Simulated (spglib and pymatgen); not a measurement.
This cell was written in a non-standard basis with a shifted origin.

```cif
data_As2CdSn
_chemical_formula_sum 'As2 Cd1 Sn1'
_space_group_name_H-M_alt 'P 1'
_space_group_IT_number 1
_cell_length_a 7.57254
_cell_length_b 4.35854
_cell_length_c 7.57254
_cell_angle_alpha 90.000
_cell_angle_beta 48.032
_cell_angle_gamma 54.860
loop_
_space_group_symop_operation_xyz
  'x, y, z'
loop_
_atom_site_label
_atom_site_type_symbol
_atom_site_fract_x
_atom_site_fract_y
_atom_site_fract_z
_atom_site_occupancy
As1 As 0.04978 0.94548 0.38654 1
As2 As 0.04622 0.44904 0.88654 1
Cd1 Cd 0.79800 0.19726 0.88654 1
Sn1 Sn 0.79800 0.69726 0.38654 1
```

Problem. Reduce this cell to its standard setting and name the space group.

Solution. Tetragonal, point group -42m, Pearson symbol tP4; the primitive cell holds 4 atoms. Sites, in one of the equivalent choices of origin:

Space group P-4m2 (No. 115); a = 4.359 Å, b = 4.359 Å, c = 6.192 Å, α = 90.00°, β = 90.00°, γ = 90.00°

```csv
atom,site,symmetry,x,y,z
Cd,1a,-4m2,0.0000,0.0000,0.0000
Sn,1c,-4m2,0.5000,0.5000,0.5000
As,2g,2mm.,0.0000,0.5000,0.2482
```

Structure: Materials Project mp-1226725, relaxed with DFT. Analysis: spglib and pymatgen, 0.01 Å.
